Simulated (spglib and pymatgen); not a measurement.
## Nb₃AlFe₈ in P3m1

Space group P3m1 (No. 156); a = b = 4.740 Å, c = 7.893 Å, α = β = 90.00°, γ = 120.00°

```
atom  site  symmetry       x       y       z
----  ----  --------  ------  ------  ------
Al      1a       3m.  0.0000  0.0000  0.5604
Nb      1b       3m.  0.3333  0.6667  0.4403
Nb      1b       3m.  0.3333  0.6667  0.0684
Nb      1a       3m.  0.0000  0.0000  0.9229
Fe      1c       3m.  0.6667  0.3333  0.5024
Fe      1c       3m.  0.6667  0.3333  0.0068
Fe      3d       .m.  0.0048  0.5024  0.7480
Fe      3d       .m.  0.3270  0.1635  0.2516
```

In the conventional cell, repeated periodically, the Nb atom at (0.3333, 0.6667, 0.0684) of the first cell is removed; no atom relaxes.

Q: Give the symmetry of the changed crystal and its independent sites.

A: Trigonal, point group 3m (order 6, from 6), Pearson symbol hP11. Sites in one of the equivalent settings:

Space group P3m1 (No. 156); a = 4.7405 Å, b = 4.7405 Å, c = 7.8930 Å, α = 90.00°, β = 90.00°, γ = 120.00°

```tsv
atom	site	symmetry	x	y	z
Al	1a	3m.	0.0000	0.0000	0.5604
Nb	1b	3m.	0.3333	0.6667	0.4403
Nb	1a	3m.	0.0000	0.0000	0.9229
Fe	1c	3m.	0.6667	0.3333	0.5024
Fe	1c	3m.	0.6667	0.3333	0.0068
Fe	3d	.m.	0.0048	0.5024	0.7480
Fe	3d	.m.	0.3270	0.1635	0.2516
```

Structure: Materials Project mp-1220667, relaxed with DFT. (spglib and pymatgen; tolerance 0.01 Å.)
